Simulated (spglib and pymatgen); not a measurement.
Data:

```cif
data_H8O24S4Ti4
_chemical_formula_sum 'Ti4 H8 S4 O24'
_space_group_name_H-M_alt 'P 1'
_space_group_IT_number 1
_cell_length_a 5.15118
_cell_length_b 8.78034
_cell_length_c 10.01119
_cell_angle_alpha 90.000
_cell_angle_beta 90.000
_cell_angle_gamma 90.000
loop_
_space_group_symop_operation_xyz
  'x, y, z'
loop_
_atom_site_label
_atom_site_type_symbol
_atom_site_fract_x
_atom_site_fract_y
_atom_site_fract_z
_atom_site_occupancy
Ti1 Ti 0.24080 0.71160 0.37840 1
Ti2 Ti 0.25920 0.28840 0.87840 1
Ti3 Ti 0.74080 0.78840 0.62160 1
Ti4 Ti 0.75920 0.21160 0.12160 1
H1 H 0.88480 0.92950 0.02790 1
H2 H 0.61520 0.07050 0.52790 1
H3 H 0.38480 0.57050 0.97210 1
H4 H 0.11520 0.42950 0.47210 1
H5 H 0.57080 0.93000 0.04560 1
H6 H 0.92920 0.07000 0.54560 1
H7 H 0.07080 0.57000 0.95440 1
H8 H 0.42920 0.43000 0.45440 1
S1 S 0.76280 0.58370 0.17660 1
S2 S 0.73720 0.41630 0.67660 1
S3 S 0.26280 0.91630 0.82340 1
S4 S 0.23720 0.08370 0.32340 1
O1 O 0.96590 0.73660 0.48120 1
O2 O 0.53410 0.26340 0.98120 1
O3 O 0.46590 0.76340 0.51880 1
O4 O 0.03410 0.23660 0.01880 1
O5 O 0.72220 0.61210 0.03360 1
O6 O 0.77780 0.38790 0.53360 1
O7 O 0.22220 0.88790 0.96640 1
O8 O 0.27780 0.11210 0.46640 1
O9 O 0.25280 0.91490 0.29390 1
O10 O 0.24720 0.08510 0.79390 1
O11 O 0.75280 0.58510 0.70610 1
O12 O 0.74720 0.41490 0.20610 1
O13 O 0.56610 0.66010 0.25980 1
O14 O 0.93390 0.33990 0.75980 1
O15 O 0.06610 0.83990 0.74020 1
O16 O 0.43390 0.16010 0.24020 1
O17 O 0.02780 0.63600 0.21500 1
O18 O 0.47220 0.36400 0.71500 1
O19 O 0.52780 0.86400 0.78500 1
O20 O 0.97220 0.13600 0.28500 1
O21 O 0.73500 0.97950 0.07170 1
O22 O 0.76500 0.02050 0.57170 1
O23 O 0.23500 0.52050 0.92830 1
O24 O 0.26500 0.47950 0.42830 1
```

What is the symmetry of this crystal? Give space group, standard cell and sites.

Orthorhombic, point group 222, Pearson symbol oP40; the primitive cell holds 40 atoms. Sites, in one of the equivalent choices of origin:

Space group P2₁2₁2₁ (No. 19); a = 5.151 Å, b = 8.780 Å, c = 10.011 Å, α = β = γ = 90.00°

```json
[
 {"atom": "Ti", "site": "4a", "symmetry": "1", "x": "0.7592", "y": "0.2116", "z": "0.1216"},
 {"atom": "H", "site": "4a", "symmetry": "1", "x": "0.1152", "y": "0.4295", "z": "0.4721"},
 {"atom": "H", "site": "4a", "symmetry": "1", "x": "0.4292", "y": "0.4300", "z": "0.4544"},
 {"atom": "S", "site": "4a", "symmetry": "1", "x": "0.2372", "y": "0.0837", "z": "0.3234"},
 {"atom": "O", "site": "4a", "symmetry": "1", "x": "0.0341", "y": "0.2366", "z": "0.0188"},
 {"atom": "O", "site": "4a", "symmetry": "1", "x": "0.2778", "y": "0.1121", "z": "0.4664"},
 {"atom": "O", "site": "4a", "symmetry": "1", "x": "0.2472", "y": "0.0851", "z": "0.7939"},
 {"atom": "O", "site": "4a", "symmetry": "1", "x": "0.4339", "y": "0.1601", "z": "0.2402"},
 {"atom": "O", "site": "4a", "symmetry": "1", "x": "0.0278", "y": "0.6360", "z": "0.2150"},
 {"atom": "O", "site": "4a", "symmetry": "1", "x": "0.2650", "y": "0.4795", "z": "0.4283"}
]
```

The structure is the DFT-relaxed one (GGA, GGA+U or r2SCAN) of Materials Project entry mp-505139. Worked out with spglib and pymatgen to 0.01 Å.
